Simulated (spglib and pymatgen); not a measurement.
## BaGe6: a form to analyse

Data:

```yaml
crystal:
  lattice:
    - [2.43324, -5.46488, 0.00000]
    - [2.43324, 5.46488, 0.00000]
    - [0.00000, 0.00000, 12.48050]
  atoms:
    - { symbol: Ba, position: [0.73054, 0.26946, 0.25000] }
    - { symbol: Ba, position: [0.26946, 0.73054, 0.75000] }
    - { symbol: Ge, position: [0.75121, 0.24879, 0.96371] }
    - { symbol: Ge, position: [0.24879, 0.75121, 0.03629] }
    - { symbol: Ge, position: [0.24879, 0.75121, 0.46371] }
    - { symbol: Ge, position: [0.75121, 0.24879, 0.53629] }
    - { symbol: Ge, position: [0.55459, 0.44541, 0.85442] }
    - { symbol: Ge, position: [0.44541, 0.55459, 0.14558] }
    - { symbol: Ge, position: [0.44541, 0.55459, 0.35442] }
    - { symbol: Ge, position: [0.55459, 0.44541, 0.64558] }
    - { symbol: Ge, position: [0.97594, 0.02406, 0.89919] }
    - { symbol: Ge, position: [0.02406, 0.97594, 0.10081] }
    - { symbol: Ge, position: [0.02406, 0.97594, 0.39919] }
    - { symbol: Ge, position: [0.97594, 0.02406, 0.60081] }
```

Q: Reduce this cell to its standard setting and name the space group.

A: Orthorhombic, point group mmm, Pearson symbol oS28; the primitive cell holds 14 atoms. Sites, in one of the equivalent choices of origin:

Space group Cmcm (No. 63); a = 4.8665 Å, b = 10.9298 Å, c = 12.4805 Å, α = 90.00°, β = 90.00°, γ = 90.00°

```tsv
atom	site	symmetry	x	y	z
Ba	4c	m2m	0.0000	0.7305	0.2500
Ge	8f	m..	0.0000	0.2488	0.0363
Ge	8f	m..	0.0000	0.4454	0.1456
Ge	8f	m..	0.0000	0.0241	0.1008
```

Structure: Materials Project mp-1103747, relaxed with DFT. Worked out with spglib and pymatgen to 0.01 Å.
